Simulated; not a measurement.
Unnamed-code run on Cs3BiCl6 (Fm-3m, 10 atoms in the cell): self-consistent single point.

Level of theory: PBE0, default PAW files made with PBE (plane waves; the unnamed code).

```
CELL_PARAMETERS angstrom
      0.00000     5.91241     5.91241
      5.91241     0.00000     5.91241
      5.91241     5.91241     0.00000
ATOMIC_POSITIONS crystal
  Cs 0.75000 0.75000 0.75000
  Cs 0.25000 0.25000 0.25000
  Cs 0.50000 0.50000 0.50000
  Bi 0.00000 0.00000 0.00000
  Cl 0.77298 0.22702 0.22702
  Cl 0.22702 0.77298 0.77298
  Cl 0.22702 0.77298 0.22702
  Cl 0.77298 0.22702 0.77298
  Cl 0.22702 0.22702 0.77298
  Cl 0.77298 0.77298 0.22702
```

Reference input (self-consistent single point, DFT, PBE0, plane waves, default PAW files made with PBE): basis.ecutwfc = 30.9 Ry; kpoints.mp_grid.grid = 3 3 3; hamiltonian.xc = pbe0; hamiltonian.pseudopotentials = {kind: paw} (the program's default PAW files); scf.occupations.method = fermi_dirac; scf.occupations.width = 0.0007 Ry. This run's input differs from it in these lines:

Input for the unnamed code:
```diff
@@ -19,3 +19,3 @@
 kpoints:
-  mp_grid: { grid: [3, 3, 3] }
+  mp_grid: { grid: [2, 2, 2] }
 hamiltonian:
```

Output (repeated stretches shortened):

```
   [... inner SCF lines left out ...]
SCF 1 stopped early in 3 iterations: F = -35901.954202 eV  dr2 = 6.30e-5
Functional: x = 0.75 pbe(κ = 0.804, μ = 0.2195149727645171) + 0.25 exact, c = pbe(β = 0.06672455060314922)
Exchange kernel: α = 0.2500, full range, Wigner–Seitz truncation, v(0) = 7694.6220 eV·Å³, q-mesh 2×2×2, nearest image of the exchange supercell L = 16.72 Å, …
SCF 2 stopped early in 6 iterations: F = -35919.963237 eV  dr2 = 2.20e-6
hybrid outer 1: dexx = +2.204e-2 eV, tail = 4.11e-5 eV
Exchange kernel: α = 0.2500, full range, Wigner–Seitz truncation, v(0) = 7694.6220 eV·Å³, q-mesh 2×2×2, nearest image of the exchange supercell L = 16.72 Å, …
SCF 3 converged in 5 iterations: F = -35919.963075 eV  dr2 = 6.37e-10
hybrid outer 2: dexx = +5.736e-7 eV, tail = 1.52e-8 eV, Δε = 1.95e-3 eV (about 4.52e-5 eV left of the loop's levels), ΔF = 3.41e-3 eV/Å (tail 3.68e-4)
solve of the band table under the exchange operator …
hybrid SCF converged: 2 outer / 11 inner (+3 warm-up), last move |dexx| = 5.74e-7 eV, tail = 1.52e-8 eV
Stability not checked (fock_operator)
Free energy (F): -35919.963075 eV
Frozen-core exchange: fock
Internal energy: -35919.963075 eV  (E = F + TS)
E sigma→0 (E₀):  -35919.963075 eV
Fermi energy:    3.619395 eV
--- Forces (eV/Å), atoms counted from 1 ---
   [... lines left out ...]
  atom  10  Cl    -0.00000000    -0.00000000    -0.07373553
--- Stress (GPa, compression-positive) ---
        0.493984       0.000000       0.000000
        0.000000       0.493984      -0.000000
        0.000000       0.000000       0.493984
  P = ⅓ Tr σ = 0.4940 GPa (4.940 kbar)
  The stress holds the Pulay correction. Without it, at fixed plane waves, as pw.x and ABINIT print it: P = 0.4894 GPa
```

The run converged, with 14 iterations in all over 3 SCF loops. Against the reference run the free energy is nearly the same (within 1 meV/atom), the pressure hardly changes (0.48 to 0.49 GPa), the largest force moves little (0.076 to 0.074 eV/Å) and the gap on the mesh goes from 5.818 to 5.621 eV.

The starting cell comes from a database of computed structures (which also holds hypothetical and non-ambient phases and stackings), without a prior relaxation at this level. Its lattice was rescaled by a random factor within 2.5 % of one. Spin-orbit coupling is off. The unnamed code's pressure includes its estimate of the finite-basis (Pulay) stress.

Cost on one core of a shared machine: roughly 3 min.
